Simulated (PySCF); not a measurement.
Al4Li, SMILES [Li-]123[Al]4[Al]3[Al]1[Al]42 (connectivity only; charge and spin as stated), charge -1, multiplicity 1. Atoms are numbered in the order given.

```xyz
5

Al     1.3024     1.3024    -0.1207
Al    -1.3024     1.3024    -0.1207
Al    -1.3024    -1.3024    -0.1207
Al     1.3024    -1.3024    -0.1207
Li     0.0000     0.0000     2.0924
```
Charge -1, spin multiplicity 1.

Geometry: PBE-D3(BJ)/def2-SVPD.

The numbers are results of PBE-D3(BJ)/def2-SVPD in PySCF 2.14.0, not measurements.

Frequencies are harmonic and unscaled.

Modes within 1.5 cm⁻¹ of each other (mostly degenerate sets) share a row, with their intensities summed.

```tsv
mode	ν (cm⁻¹)	IR (km/mol)	moving atoms (share of kinetic energy)
1–2	32	1.8	Li 80 %, Al 20 %
3	125	0.0	Al 100 %
4	164	0.0	Al 100 %
5–6	265	2.6	Al 100 %
7	275	30.0	Li 86 %, Al 14 %
8	285	0.5	Al 92 %
9	306	0.0	Al 100 %
```
